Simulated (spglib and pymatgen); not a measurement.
## Gd(SiRu)2 structure problem

A powder of Gd(SiRu)2 is tetragonal.

Simulated powder pattern, Cu Kα, λ = 1.54184 Å (kinematic, ideal powder, no thermal factors, no anomalous dispersion; the 18 strongest lines at most, above 1 %, up to 2θ = 90°):

```tsv
2θ (°)	I/Imax (%)
18.47	4.1
23.22	31
35.32	33
35.69	100
37.44	16
43.33	40
48.88	3.4
49.73	8.6
52.42	8.8
57.09	16
58.58	17
62.95	13
66.42	18
70.29	7.3
74.29	3.7
74.52	22
75.60	8.0
79.88	3.2
```

Problem. Assign Miller indices and find the cell.

Solution. Centring I, a = b = 4.176 Å, c = 9.607 Å, α = β = γ = 90.00°. Lines: 18.47° (002), 23.22° (101), 35.32° (103), 35.69° (112), 37.44° (004), 43.33° (200), 48.88° (114), 49.73° (211), 52.42° (105), 57.09° (213), 58.58° (204), 62.95° (220), 66.42° (116), 70.29° (215), 74.29° (303), 74.52° (312), 75.60° (224), 79.88° (008). The structure behind the pattern has space group I4/mmm (No. 139); the lines alone need not fix it.

The structure is the DFT-relaxed one (GGA, GGA+U or r2SCAN) of Materials Project entry mp-569302. Worked out with spglib and pymatgen to 0.01 Å.
